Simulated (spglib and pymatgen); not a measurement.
```yaml
crystal:
  lattice:
    - [6.73305, 0.00000, 0.00000]
    - [-3.36652, 5.83099, 0.00000]
    - [0.00000, 0.00000, 5.53507]
  atoms:
    - { symbol: Tm, position: [0.17024, 0.34049, 0.25000] }
    - { symbol: Tm, position: [0.82976, 0.65951, 0.75000] }
    - { symbol: Tm, position: [0.82976, 0.17024, 0.75000] }
    - { symbol: Tm, position: [0.17024, 0.82976, 0.25000] }
    - { symbol: Tm, position: [0.65951, 0.82976, 0.25000] }
    - { symbol: Tm, position: [0.34049, 0.17024, 0.75000] }
    - { symbol: In, position: [0.33333, 0.66667, 0.75000] }
    - { symbol: In, position: [0.66667, 0.33333, 0.25000] }
```

Problem. Compute the reciprocal basis b1, b2, b3 (a_i·b_j = 2π δ_ij).

Solution. rows in 1/Å:
```
0.9332  0.5388  0.0000
0.0000  1.0775  0.0000
0.0000  0.0000  1.1352
```

Zone volume 1.141 Å⁻³.

Problem. Reduce the Γ-centred 6×6×6 Monkhorst–Pack mesh by symmetry and time reversal: how many points are left?

Solution. 28 of 216.

Problem. Give a standard band path and its points in this reciprocal basis.

Solution. Several could match; the one computed here: the path of Hinuma et al. (seekpath, lattice type hP2): Γ–M, M–K, K–Γ, Γ–A, A–L, L–H, H–A, L–M, H–K.

| point | k1 | k2 | k3 |
|---|---|---|---|
| Γ | 0.0000 | 0.0000 | 0.0000 |
| M | 0.5000 | 0.0000 | 0.0000 |
| K | 0.3333 | 0.3333 | 0.0000 |
| A | 0.0000 | 0.0000 | 0.5000 |
| L | 0.5000 | 0.0000 | 0.5000 |
| H | 0.3333 | 0.3333 | 0.5000 |

Coordinates from mp-1187834 of the Materials Project (computed, not measured). Analysis: spglib and pymatgen, 0.01 Å.
